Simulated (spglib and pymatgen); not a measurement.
```yaml
crystal:
  lattice:
    - [10.72995, 0.00000, 0.00000]
    - [0.00000, 14.93684, 0.00000]
    - [0.00000, 0.00000, 3.47354]
  atoms:
    - { symbol: Ta, position: [0.80404, 0.87638, 0.50000] }
    - { symbol: Ta, position: [0.19596, 0.12362, 0.50000] }
    - { symbol: Ta, position: [0.30404, 0.62362, 0.50000] }
    - { symbol: Ta, position: [0.69596, 0.37638, 0.50000] }
    - { symbol: Ni, position: [0.00000, 0.00000, 0.00000] }
    - { symbol: Ni, position: [0.50000, 0.50000, 0.00000] }
    - { symbol: Ni, position: [0.64215, 0.77442, 0.00000] }
    - { symbol: Ni, position: [0.35785, 0.22558, 0.00000] }
    - { symbol: Ni, position: [0.14215, 0.72558, 0.00000] }
    - { symbol: Ni, position: [0.85785, 0.27442, 0.00000] }
    - { symbol: Se, position: [0.78342, 0.00402, 0.00000] }
    - { symbol: Se, position: [0.21658, 0.99598, 0.00000] }
    - { symbol: Se, position: [0.28342, 0.49598, 0.00000] }
    - { symbol: Se, position: [0.71658, 0.50402, 0.00000] }
    - { symbol: Se, position: [0.98017, 0.84433, 0.00000] }
    - { symbol: Se, position: [0.01983, 0.15567, 0.00000] }
    - { symbol: Se, position: [0.48017, 0.65567, 0.00000] }
    - { symbol: Se, position: [0.51983, 0.34433, 0.00000] }
    - { symbol: Se, position: [0.76158, 0.71017, 0.50000] }
    - { symbol: Se, position: [0.23842, 0.28983, 0.50000] }
    - { symbol: Se, position: [0.26158, 0.78983, 0.50000] }
    - { symbol: Se, position: [0.73842, 0.21017, 0.50000] }
    - { symbol: Se, position: [0.56691, 0.86715, 0.50000] }
    - { symbol: Se, position: [0.43309, 0.13285, 0.50000] }
    - { symbol: Se, position: [0.06691, 0.63285, 0.50000] }
    - { symbol: Se, position: [0.93309, 0.36715, 0.50000] }
```

Q: Write the same structure as an XYZ file.

A: 
```xyz
26
Lattice="10.7300 0.0000 0.0000 0.0000 14.9368 0.0000 0.0000 0.0000 3.4735" Properties=species:S:1:pos:R:3 pbc="T T T"
Ta     8.6273    13.0903     1.7368
Ta     2.1026     1.8465     1.7368
Ta     3.2623     9.3149     1.7368
Ta     7.4676     5.6219     1.7368
Ni     0.0000     0.0000     0.0000
Ni     5.3650     7.4684     0.0000
Ni     6.8902    11.5674     0.0000
Ni     3.8397     3.3695     0.0000
Ni     1.5253    10.8379     0.0000
Ni     9.2047     4.0990     0.0000
Se     8.4061     0.0600     0.0000
Se     2.3239    14.8768     0.0000
Se     3.0411     7.4084     0.0000
Se     7.6889     7.5285     0.0000
Se    10.5172    12.6116     0.0000
Se     0.2128     2.3252     0.0000
Se     5.1522     9.7936     0.0000
Se     5.5777     5.1432     0.0000
Se     8.1717    10.6077     1.7368
Se     2.5582     4.3291     1.7368
Se     2.8067    11.7976     1.7368
Se     7.9232     3.1393     1.7368
Se     6.0829    12.9525     1.7368
Se     4.6470     1.9844     1.7368
Se     0.7179     9.4528     1.7368
Se    10.0120     5.4841     1.7368
```

Coordinates from mp-541509 of the Materials Project (computed, not measured). Worked out with spglib and pymatgen to 0.01 Å.
